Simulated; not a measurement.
## ZnSe/MgS: band offsets and transmission through a thin layer

Is the second crystal in ZnSe/MgS a barrier for electrons, for holes, or both? The lead is ZnSe zinc blende(001) and the layer set into it MgS zinc blende(001), on a common net of side 4.059 Å (+0.0 % and +0.7 % against typed lattice constants near PBE's). Layer spacings come from each crystal relaxed along the normal on that net, and the joins take bond lengths estimated from both crystals. The first steps treat the bulk crystals alone.

Program: an electronic-structure code. Level of theory: PBE DFT, plane waves, PAW files, in the first sound run; inputs show where later runs differ. Results are calculated unless marked as measured.

Most raw output is cut from this account.

## (1) The structure

Symmetry: F-43m, No. 216, cubic system. Conventional cell: a = 5.740 Å, b = 5.740 Å, c = 5.740 Å, α = 90.00°, β = 90.00°, γ = 90.00°. Nearest to Zn lie 4 Se at 2.49 Å. Nearest to Se lie 4 Zn at 2.49 Å. Farther neighbours and most contacts between anions are not listed.

## (2) Relaxing along the normal, strain 0, crystal ZnSe zinc blende(001)

The crystal is held to the common net and relaxed along the normal.

Input file input.yaml:

```yaml
crystal:
  lattice:
    - [4.058792924, 0.0, 0.0]
    - [0.0, 4.058792924, 0.0]
    - [0.0, 0.0, 5.74]
  atoms:
    - { symbol: Zn, position: [0.0, 0.0, 0.0] }
    - { symbol: Se, position: [0.5, 0.0, 0.25] }
    - { symbol: Zn, position: [0.5, 0.5, 0.5] }
    - { symbol: Se, position: [0.0, 0.5, 0.75] }
kpoints:
  mp_grid: { grid: [6, 6, 4] }
scf:
  occupations: { method: fixed }
  max_iter: 120
hamiltonian:
  xc: pbe
output: {}
relax:
  f_tol: 0.01
  max_steps: 40
  cell: { fix: [a, b, angles] }
```

On the command line:

```
dft run input.yaml --threads 8 --pin off --max-ram 20480MiB --backend cpu --events-out ev --progress --plain --runs-dir out
```

Run time: 4.1 s. Hardware: 8 threads of Arm Neoverse V1, shared host; peak memory 0.46 GiB.

The steps of the relaxation:

```csv
step,energy less that of the first step (eV),largest force component (eV/Å),pressure (GPa),volume (Å³)
1,0.0000,0.0000,-0.21,94.56
2,-0.0003,0.0000,-0.08,94.35
3,-0.0003,0.0000,-0.04,94.28
4*,-0.0002,0.0000,-0.04,94.28
```

Relaxation steps marked * repeat the geometry before them on a plane-wave basis chosen anew for their cell, so energy and pressure can jump there.

Forces are held to the 16 operations that the run works with; a distortion that breaks them can't arise in this run.

```
     cell as run  before  after  change
           a (Å)   4.059  4.059  -0.0 %
           b (Å)   4.059  4.059  -0.0 %
           c (Å)   5.740  5.723  -0.3 %
volume (Å³/atom)   23.64  23.57  -0.3 %
```

The relaxed structure:

```xyz
4
Lattice="4.0588 0.0000 0.0000 0.0000 4.0588 0.0000 0.0000 0.0000 5.7230" Properties=species:S:1:pos:R:3 pbc="T T T"
Zn    0.0000    0.0000    0.0000
Se    2.0294    0.0000    1.4308
Zn    2.0294    2.0294    2.8615
Se    0.0000    2.0294    4.2923
```

Numbers from this step:

```yaml
free_energy: -17579.0697 eV
fermi_energy: 6.314 eV
pressure: -0.04139 GPa
```

## (3) Band edges, strain 0, crystal ZnSe zinc blende(001)

The band edges of this cell are searched, off the mesh as well.

Edit input.yaml of step 2 so:

```diff
@@ -4,3 +4,3 @@
     - [0.0, 4.058792924, 0.0]
-    - [0.0, 0.0, 5.74]
+    - [0.0, 0.0, 5.7230256279]
   atoms:
@@ -12,2 +12,3 @@
   mp_grid: { grid: [6, 6, 4] }
+  band_path: { path: [VBM, CBM], npoints: 24 }
 scf:
@@ -17,6 +18,7 @@
   xc: pbe
-output: {}
-relax:
-  f_tol: 0.01
-  max_steps: 40
-  cell: { fix: [a, b, angles] }
+output:
+  eigenvalues: true
+checkpoint:
+  write: ZnSe.run
+  compress: false
+  write_wavefunctions: false
```

Elapsed: 5.3 s, on 8 threads; peak memory 0.46 GiB.

Numbers from this step:

- free energy: -17579.0698 eV
- gap on the k-mesh: 1.142 eV
- gap on path: 1.142 eV, by band count; negative where bands overlap
- edge places on path: 0, 0 1/A along the path

Levels at VBM (eV): -6.43, -6.43, -6.43, -6.38, -6.20, -6.20, -6.09, -6.09, -6.04, -5.92, -4.59, -2.08, -2.08, -0.01, -0.01, 0.00, 1.14, 3.05, 3.44, 5.81, 5.81, 5.81.

The searched edges give 1.14 eV, as on the mesh.

## (4) Relaxing along the normal, strain 0.007, crystal MgS zinc blende(001)

System of this step: MgS. The structure is tetragonal, space group I-4m2 (No. 119). Conventional cell: a = 4.059 Å, b = 4.059 Å, c = 5.672 Å, α = 90.00°, β = 90.00°, γ = 90.00°. Nearest to Mg lie 4 S at 2.48 Å. Nearest to S lie 4 Mg at 2.48 Å. Farther neighbours and most contacts between anions are not listed.

Input file input.yaml:

```yaml
crystal:
  lattice:
    - [4.058792924, 0.0, 0.0]
    - [0.0, 4.058792924, 0.0]
    - [0.0, 0.0, 5.672]
  atoms:
    - { symbol: Mg, position: [0.0, 0.0, 0.0] }
    - { symbol: S, position: [0.5, 0.0, 0.25] }
    - { symbol: Mg, position: [0.5, 0.5, 0.5] }
    - { symbol: S, position: [0.0, 0.5, 0.75] }
kpoints:
  mp_grid: { grid: [6, 6, 4] }
scf:
  occupations: { method: fixed }
  max_iter: 120
hamiltonian:
  xc: pbe
output: {}
relax:
  f_tol: 0.01
  max_steps: 40
  cell: { fix: [a, b, angles] }
```

The job ended after 2.7 s (8 threads; peak memory 0.46 GiB).

Relaxation path:

```
step  energy less that of the first step (eV)  largest force component (eV/Å)  pressure (GPa)  volume (Å³)
   1                                   0.0000                          0.0000           -0.56        93.44
   2                                  -0.0006                          0.0000           -0.37        93.09
   3                                  -0.0007                          0.0000           -0.24        92.87
  4*                                  -0.0007                          0.0000           -0.24        92.87
```

Relaxation steps marked * repeat the geometry before them on a plane-wave basis chosen anew for their cell, so energy and pressure can jump there.

Forces are held to the 16 operations that the run works with; a distortion that breaks them can't arise in this run.

```
conventional cell, symmetrised  before  after  change
                         a (Å)   4.059  4.059  -0.0 %
                         b (Å)   4.059  4.059  -0.0 %
                         c (Å)   5.672  5.638  -0.6 %
              volume (Å³/atom)   23.36  23.22  -0.6 %
```

Final coordinates:

```xyz
4
Lattice="4.0588 0.0000 0.0000 0.0000 4.0588 0.0000 0.0000 0.0000 5.6377" Properties=species:S:1:pos:R:3 pbc="T T T"
Mg    0.0000    0.0000    0.0000
S     2.0294    0.0000    1.4094
Mg    2.0294    2.0294    2.8188
S     0.0000    2.0294    4.2283
```

This step gave:

| Property | Result |
| --- | --- |
| free energy | -5657.4397 eV |
| Fermi energy | 2.973 eV |
| pressure | -0.2449 GPa |

## (5) The bulk crystal and its band edges, strain 0.007, crystal MgS zinc blende(001)

The band edges of the next crystal.

Edit input.yaml of step 4 so:

```diff
@@ -4,3 +4,3 @@
     - [0.0, 4.058792924, 0.0]
-    - [0.0, 0.0, 5.672]
+    - [0.0, 0.0, 5.6376960988]
   atoms:
@@ -12,2 +12,3 @@
   mp_grid: { grid: [6, 6, 4] }
+  band_path: { path: [VBM, CBM], npoints: 24 }
 scf:
@@ -17,6 +18,7 @@
   xc: pbe
-output: {}
-relax:
-  f_tol: 0.01
-  max_steps: 40
-  cell: { fix: [a, b, angles] }
+output:
+  eigenvalues: true
+checkpoint:
+  write: MgS.run
+  compress: false
+  write_wavefunctions: false
```

Wall time 3.2 s (8 threads); peak memory 0.45 GiB.

Numbers from this step:

```yaml
free_energy: -5657.4398 eV
gap_on_the_k_mesh: 3.320 eV
gap_on_path: 3.320 eV, by band count; negative where bands overlap
```

Levels at VBM (eV): -2.72, -1.08, -1.08, -0.04, -0.04, 0.00, 3.32, 3.85, 5.50, 7.84.

The searched edges give 3.32 eV, as on the mesh.

## (6) T(E) of the stack, stack ZnSe 12 / MgS 2, barrier thickness 3.11 Å

This step: PBE DFT, plane waves, PAW files; ballistic transmission by layer matching, the first crystal as both leads.

System of this step: ZnSe (12) / MgS (2). The cell holds 14 atoms: 6 Se, 6 Zn, 1 S and 1 Mg. Its edges and angles: a = 4.059 Å, b = 4.059 Å, c = 20.150 Å, α = 84.2°, β = 84.2°, γ = 90.0°. Regions: 0: ZnSe, 12 atoms (6 Se and 6 Zn); 1: MgS, 2 atoms (1 S and 1 Mg). The structure's axis is c.

The layer is set into the first crystal, whose middle serves as both leads. T(E) is solved over a window about the lead's gap, at the wavevectors (0, 0).

Input file input.yaml:

```yaml
crystal:
  lattice:
    - [4.058792924, 0.0, 0.0]
    - [0.0, 4.058792924, 0.0]
    - [2.029396462, 2.029396462, 19.9441247344]
  atoms:
    - { symbol: Se, position: [0.5, 0.0, 0.0] }
    - { symbol: Zn, position: [0.46413088, 0.46413088, 0.07173824] }
    - { symbol: Se, position: [-0.07173824, 0.42826176, 0.14347648] }
    - { symbol: Zn, position: [-0.10760736, -0.10760736, 0.21521472] }
    - { symbol: Se, position: [0.35652352, -0.14347648, 0.28695296] }
    - { symbol: Zn, position: [0.3206544, 0.3206544, 0.3586912] }
    - { symbol: Se, position: [-0.21521472, 0.28478528, 0.4304294401] }
    - { symbol: Zn, position: [-0.25108384, -0.25108384, 0.5021676801] }
    - { symbol: Se, position: [0.21304704, -0.28695296, 0.5739059201] }
    - { symbol: Zn, position: [0.17717792, 0.17717792, 0.6456441601] }
    - { symbol: Se, position: [-0.3586912, 0.1413088, 0.7173824001] }
    - { symbol: Zn, position: [-0.3945603201, -0.3945603201, 0.7891206401] }
    - { symbol: S, position: [0.0779370766, -0.4220629234, 0.8441258469] }
    - { symbol: Mg, position: [0.0426027602, 0.0426027602, 0.9147944795] }
kpoints:
  mp_grid: { grid: [6, 6, 1] }
scf:
  occupations: { method: fermi_dirac, width: 0.02585 }
  max_iter: 120
hamiltonian:
  xc: pbe
output:
  eigenvalues: true
  transmission:
    leads: [[5, 7]]
    kpoints: [[0.0, 0.0]]
    e_range: [-2.07, 2.53]
    de: 0.06
  write_potential: true
  write_density: true
  volumetric_format: npy
```

It took 18 s on 8 threads; peak memory 1.8 GiB; 2.3 min of CPU time.

Numbers from this step:

| Quantity | Value |
| --- | --- |
| free energy | -55565.6639 eV |
| Fermi energy | 6.640 eV |
| potential step in the lower lead | 16.3 meV |
| slowest decay in the lead, at its filling level | 0.0822 Å⁻¹ |

One spin. The transmission, mean over the listed wavevectors by energy, zero at the Fermi level:

```csv
energy (eV),"transmission, mean over the listed wavevectors"
-2.07,0.929
-1.89,0.975
-1.77,1.00
-1.59,1.03
-1.47,1.04
-1.29,1.05
-1.11,1.04
-0.99,1.01
-0.81,0.887
-0.63,0.514
-0.51,0
-0.33,0
-0.21,0
-0.03,0
0.15,0
0.27,0
0.45,0
0.63,0.935
0.75,0.966
0.93,0.970
1.05,0.970
1.11,0.970
1.23,0.970
1.41,0.966
1.53,0.961
1.71,0.941
1.89,0.890
2.01,0.810
2.19,0.451
2.31,0.00668
2.49,0.870
```

Lower lead, k parallel (0, 0); values up to 1.5 1/Å, a degenerate pair printed once or twice; energies at which all values exceed this have no row. Im kz of the slowest decaying states against energy, zero at the Fermi level:

```csv
energy (eV),decay 1 (Å⁻¹),decay 2 (Å⁻¹),decay 3 (Å⁻¹),decay 4 (Å⁻¹)
-2.010,1.13,-,-,-
-1.830,1.10,-,-,-
-1.590,1.03,1.10,1.50,1.50
-1.410,0.993,1.08,1.49,1.49
-1.230,0.959,1.06,1.48,1.48
-0.990,0.919,1.02,1.47,1.47
-0.810,0.892,0.993,1.46,1.46
-0.630,0.865,0.964,1.45,1.45
-0.390,0.0573,0.161,0.161,0.831
-0.210,0.0756,0.226,0.226,0.807
-0.030,0.0822,0.271,0.271,0.783
0.210,0.0777,0.315,0.315,0.752
0.390,0.0630,0.341,0.341,0.730
0.630,0.367,0.367,0.712,1.37
0.810,0.383,0.383,0.680,1.36
0.990,0.396,0.396,0.646,1.35
1.230,0.409,0.409,0.599,1.33
1.410,0.416,0.416,0.561,1.32
1.590,0.421,0.421,0.521,1.31
1.770,0.425,0.425,0.476,1.30
2.010,0.409,0.427,0.427,1.28
2.190,0.348,0.427,0.427,1.27
2.430,0.160,0.309,0.424,0.424
```

Lower lead, k parallel (0, 0). The Re kz of states that move upwards by energy, zero at the Fermi level:

| energy (eV) | channel 1 (Å⁻¹) | channel 2 (Å⁻¹) | channel 3 (Å⁻¹) |
| --- | --- | --- | --- |
| -2.07 | -0.676 | -0.676 | -0.311 |
| -1.89 | -0.606 | -0.606 | -0.280 |
| -1.77 | -0.562 | -0.562 | -0.259 |
| -1.59 | -0.499 | -0.499 | -0.228 |
| -1.47 | -0.458 | -0.458 | -0.208 |
| -1.29 | -0.396 | -0.396 | -0.177 |
| -1.11 | -0.333 | -0.333 | -0.146 |
| -0.99 | -0.289 | -0.289 | -0.124 |
| -0.81 | -0.214 | -0.214 | -0.0896 |
| -0.63 | -0.113 | -0.113 | -0.0467 |
| -0.51 | - | - | - |
| -0.33 | - | - | - |
| -0.21 | - | - | - |
| -0.03 | - | - | - |
| 0.15 | - | - | - |
| 0.27 | - | - | - |
| 0.45 | - | - | - |
| 0.63 | 0.0285 | - | - |
| 0.75 | 0.0637 | - | - |
| 0.93 | 0.1000 | - | - |
| 1.05 | 0.121 | - | - |
| 1.23 | 0.151 | - | - |
| 1.41 | 0.179 | - | - |
| 1.53 | 0.198 | - | - |
| 1.71 | 0.226 | - | - |
| 1.89 | 0.254 | - | - |
| 2.01 | 0.273 | - | - |
| 2.19 | 0.301 | - | - |
| 2.31 | 0.321 | - | - |
| 2.49 | 0.351 | - | - |

At the listed wavevectors the lead's channels close after -0.57 eV and open again at +0.63 eV (grid energies). At +0.83 eV, 0.2 eV over the upper of these grid energies, the mean transmission is 0.97, and at -0.77 eV it is 0.83. In the worse lead the potential repeats within 16 meV, which the program lets pass.

## (7) T(E) of the stack, stack ZnSe 12 / MgS 4, barrier thickness 5.93 Å

System of this step: ZnSe (12) / MgS (4). The cell holds 16 atoms: 6 Se, 6 Zn, 2 S and 2 Mg. Cell: a = 4.059 Å, b = 4.059 Å, c = 22.763 Å, α = 90.0°, β = 90.0°, γ = 90.0°. Regions: 0: ZnSe, 12 atoms (6 Se and 6 Zn); 1: MgS, 4 atoms (2 S and 2 Mg). The structure's axis is c.

A thicker layer on the same net, with the same lead.

Input file input.yaml:

```yaml
crystal:
  lattice:
    - [4.058792924, 0.0, 0.0]
    - [0.0, 4.058792924, 0.0]
    - [0.0, 0.0, 22.7629727838]
  atoms:
    - { symbol: Se, position: [0.5, 0.0, 0.0] }
    - { symbol: Zn, position: [0.5, 0.5, 0.0628545498] }
    - { symbol: Se, position: [0.0, 0.5, 0.1257090996] }
    - { symbol: Zn, position: [0.0, 0.0, 0.1885636495] }
    - { symbol: Se, position: [0.5, 0.0, 0.2514181993] }
    - { symbol: Zn, position: [0.5, 0.5, 0.3142727491] }
    - { symbol: Se, position: [0.0, 0.5, 0.3771272989] }
    - { symbol: Zn, position: [0.0, 0.0, 0.4399818488] }
    - { symbol: Se, position: [0.5, 0.0, 0.5028363986] }
    - { symbol: Zn, position: [0.5, 0.5, 0.5656909484] }
    - { symbol: Se, position: [0.0, 0.5, 0.6285454982] }
    - { symbol: Zn, position: [0.0, 0.0, 0.6914000481] }
    - { symbol: S, position: [0.5, 0.0, 0.7395936964] }
    - { symbol: Mg, position: [0.5, 0.5, 0.8015110935] }
    - { symbol: S, position: [0.0, 0.5, 0.8634284905] }
    - { symbol: Mg, position: [0.0, 0.0, 0.9253458876] }
kpoints:
  mp_grid: { grid: [6, 6, 1] }
scf:
  occupations: { method: fermi_dirac, width: 0.02585 }
  max_iter: 120
hamiltonian:
  xc: pbe
output:
  eigenvalues: true
  transmission:
    leads: [[5, 7]]
    kpoints: [[0.0, 0.0]]
    e_range: [-2.07, 2.53]
    de: 0.06
  write_potential: true
  write_density: true
  volumetric_format: npy
  elf: true
```

The job ended after 19 s (8 threads; peak memory 2 GiB).

This step gave:

```yaml
free_energy: -58394.3884 eV
fermi_energy: 6.480 eV
potential_step_in_the_lower_lead: 14 meV
```

One spin. Transmission, mean over the listed wavevectors against energy, zero at the Fermi level:

energy (eV), transmission, mean over the listed wavevectors and a bar:
```
    -2.07      0.404 ###############
    -1.89      0.379 ###############
    -1.77      0.365 ##############
    -1.59      0.345 #############
    -1.47      0.333 #############
    -1.29      0.312 ############
    -1.11      0.286 ###########
    -0.99      0.260 ##########
    -0.81      0.198 ########
    -0.63      0.067 ###
    -0.51      0.000 
    -0.33      0.000 
    -0.21      0.000 
    -0.03      0.000 
     0.15      0.000 
     0.27      0.000 
     0.45      0.000 
     0.63      0.482 ##################
     0.75      0.647 #########################
     0.93      0.718 ###########################
     1.05      0.742 ############################
     1.23      0.767 #############################
     1.41      0.780 ##############################
     1.47      0.781 ##############################
     1.53      0.780 ##############################
     1.71      0.754 #############################
     1.89      0.572 ######################
     2.01      0.012 
     2.19      0.783 ##############################
     2.31      0.743 ############################
     2.49      0.452 #################
```

Valence density in the ca plane at fractional y = 0.000, with atoms of Se and Zn and S and Mg within 0.2 Å of it. It is the smooth field of the valence electrons, not physical close to the nuclei.

Values in e/Å³, 6 rows by 16 columns, each cell a mean:
```
 0  0  0  7  0  0  0  0  2  5  0  0  0  0  6  0
 0  0  0  0  1  0  0  0  0  1  1  0  0  0  0  1
 0  0  0  0 10  6  0  0  0  1  1  0  0  0  0  6
 0  0  0  0  6  4  0  0  0  1  1  0  0  0  0  3
 0  0  0  1  0  0  0  0  0  1  0  0  0  0  0  0
 0  0  1 13  1  0  0  0  4 10  0  0  0  1 11  0
```
Columns run along c (16.0 Å, from fractional 0.30 to 1.00 of the cell), rows up along a (4.1 Å). Atoms in or near the plane, at fractional coordinates: Zn at (0.44, 0.00), Se at (0.50, 0.50), Zn at (0.69, 0.00), S at (0.74, 0.50), Mg at (0.93, 0.00).

ELF in the ca plane at fractional y = 0.000, with atoms of Se and Zn and S and Mg within 0.2 Å of it. It is the smooth field of the valence electrons, not physical close to the nuclei.

Ten even steps from '0' (0.00) to '9' (0.86), each cell a mean:
```
00000111000122100000011100011100000001444213
20000112111246531000011211234421000000132168
52000011223688874100001123688763100000002799
75100001137998887300000147998887300000147999
86200000158963688510000169942798510000158985
87300000258841588510000269821799510000158983
86200000148976787410000158976898410000158997
74100001125899875200001125899875100000025999
41000011212477753000011212356642000000011489
10000112100124310000011100122210000000343136
00000111000111000000011100011100000001424201
```
Columns run along c (16.0 Å, from fractional 0.30 to 1.00 of the cell), rows up along a (4.1 Å). Atoms in or near the plane, at fractional coordinates: Zn at (0.44, 0.00), Se at (0.50, 0.50), Zn at (0.69, 0.00), S at (0.74, 0.50), Mg at (0.93, 0.00).

Electrostatic potential energy in the ca plane at fractional y = 0.000, with atoms of Se and Zn and S and Mg within 0.2 Å of it. With pseudopotentials it is smooth inside the atoms' cores, unlike the true potential.

Ten even steps from '0' (-34 eV) to '9' (11 eV), each cell a mean:
```
99999984100489999999997300168999999986000489
99999997423689999999998632479999999987534789
99999999877876789999999877777899999998878887
89999999998645469999999998522489999999999865
69999999998567658999999997211169999999999746
69999999997467657999999997112169999999999757
79999999998556558999999998410279999999999855
99999999988755589999999988755799999999888875
99999998656788899999999755688999999998666888
99999986201589999999998410279999999987201689
99999984000389999999997200158999999985000389
```
Columns run along c (16.0 Å, from fractional 0.30 to 1.00 of the cell; values clipped at the 3rd and 97th percentile), rows up along a (4.1 Å). Atoms in or near the plane, at fractional coordinates: Zn at (0.44, 0.00), Se at (0.50, 0.50), Zn at (0.69, 0.00), S at (0.74, 0.50), Mg at (0.93, 0.00).

At the listed wavevectors the lead's channels close after -0.63 eV and open again at +0.57 eV (grid energies). At +0.77 eV, 0.2 eV over the upper of these grid energies, the mean transmission is 0.66, and at -0.83 eV it is 0.21. In the worse lead the potential repeats within 14 meV, which the program lets pass.

[end of part 1 of 3]

[Logs are printed without paths, hosts, clocks, repeated set-up lines and the standing remarks that a program may print on its own settings, such as how far it seeks lower states.]

[Hosts, paths, dates, database ids (printed as entryN), source tags and the programs' standing remarks are cut or masked in the printed files.]
